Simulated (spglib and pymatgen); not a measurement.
## K2FeO4 in Pnma

Space group Pnma (No. 62); a = 7.638 Å, b = 5.791 Å, c = 10.244 Å, α = β = γ = 90.00°

```csv
atom,site,symmetry,x,y,z
K,4c,.m.,0.0143,0.2500,0.6960
K,4c,.m.,0.3398,0.2500,0.4121
Fe,4c,.m.,0.2698,0.2500,0.0781
O,8d,1,0.1918,0.0186,0.1507
O,4c,.m.,0.1994,0.2500,0.9259
O,4c,.m.,0.4840,0.2500,0.0843
```

All K atoms are moved by 0.15 Å along [010], the rest is kept.

Question: What space group results, and how do the sites split?

Answer: Orthorhombic, point group mm2 (order 4, from 8), Pearson symbol oP28. Geometry alone; nothing is said of energy. Sites in one of the equivalent settings:

Space group Pna2₁ (No. 33); a = 7.638 Å, b = 10.244 Å, c = 5.791 Å, α = β = γ = 90.00°

| atom | site | symmetry | x | y | z |
|---|---|---|---|---|---|
| K | 4a | 1 | 0.0143 | 0.6960 | 0.2241 |
| K | 4a | 1 | 0.3398 | 0.4121 | 0.2241 |
| Fe | 4a | 1 | 0.2698 | 0.0781 | 0.2500 |
| O | 4a | 1 | 0.1918 | 0.1507 | 0.4814 |
| O | 4a | 1 | 0.1918 | 0.1507 | 0.0186 |
| O | 4a | 1 | 0.1994 | 0.9259 | 0.2500 |
| O | 4a | 1 | 0.4840 | 0.0843 | 0.2500 |

The structure is the DFT-relaxed one (GGA, GGA+U or r2SCAN) of Materials Project entry mp-19320. Worked out with spglib and pymatgen to 0.01 Å.
